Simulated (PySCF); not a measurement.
Gas-phase reaction: SiCl₄ + SiH₂Cl₂ + 2 SiHCl = 4 SiHCl₂

Computed with PySCF (xtb for GFN2) and rigid-rotor harmonic-oscillator thermochemistry at 1 bar. † marks an energy on the PBE0/def2-TZVP geometry and frequencies; other levels use their own. MP2 and CCSD(T) freeze the core. 6-31G* has spherical d functions here. Open shells (unrestricted): SiHCl₂ (multiplicity 2); the rest are closed-shell singlets. GFN2 has no spin-polarisation term. SiHCl, SiHCl₂: computed as isolated molecules; such fragments, hydroxides, amides, oligomers or adducts are transient or little studied in the gas. MP2 isn't extrapolated to the basis-set limit; its ΔH°(298 K) is 245.1 kJ in def2-SVP and 248.1 kJ in def2-TZVPP. CCSD(T) isn't extrapolated to the basis-set limit; its ΔH°(298 K) is 270.0 kJ in def2-SVP and 265.9 kJ in def2-TZVPP. The harmonic model lacks anharmonicity and excited electronic states, which grow with temperature; levels with a mode under 35 cm⁻¹ are left out.

ΔH° and ΔS° at 298 K: CCSD(T)/def2-TZVPP† 266 kJ, 65 J/K; GFN2-xTB 283 kJ, 63 J/K; HF/6-31G* 131 kJ, 65 J/K; HF/def2-TZVP† 119 kJ, 65 J/K; MP2/def2-TZVPP† 248 kJ, 65 J/K; PBE/def2-SVP 206 kJ, 66 J/K.

Problem. With the heat capacities included, give log10 K (1 bar) at 500, 800, 1200, 1800, 2500 K from CCSD(T)/def2-TZVPP†, GFN2-xTB, HF/6-31G*, HF/def2-TZVP†, MP2/def2-TZVPP†, PBE/def2-SVP.

Solution. 
```json
[
 {"T (K)": "500", "CCSD(T)/def2-TZVPP†": "-24.4", "GFN2-xTB": "-26.3", "HF/6-31G*": "-10.3", "HF/def2-TZVP†": "-9.1", "MP2/def2-TZVPP†": "-22.5", "PBE/def2-SVP": "-18.2"},
 {"T (K)": "800", "CCSD(T)/def2-TZVPP†": "-14.0", "GFN2-xTB": "-15.2", "HF/6-31G*": "-5.2", "HF/def2-TZVP†": "-4.4", "MP2/def2-TZVPP†": "-12.8", "PBE/def2-SVP": "-10.1"},
 {"T (K)": "1200", "CCSD(T)/def2-TZVPP†": "-8.2", "GFN2-xTB": "-9.1", "HF/6-31G*": "-2.4", "HF/def2-TZVP†": "-1.8", "MP2/def2-TZVPP†": "-7.4", "PBE/def2-SVP": "-5.6"},
 {"T (K)": "1800", "CCSD(T)/def2-TZVPP†": "-4.4", "GFN2-xTB": "-5.0", "HF/6-31G*": "-0.5", "HF/def2-TZVP†": "-0.1", "MP2/def2-TZVPP†": "-3.9", "PBE/def2-SVP": "-2.6"},
 {"T (K)": "2500", "CCSD(T)/def2-TZVPP†": "-2.2", "GFN2-xTB": "-2.7", "HF/6-31G*": "0.6", "HF/def2-TZVP†": "0.8", "MP2/def2-TZVPP†": "-1.9", "PBE/def2-SVP": "-0.9"}
]
```
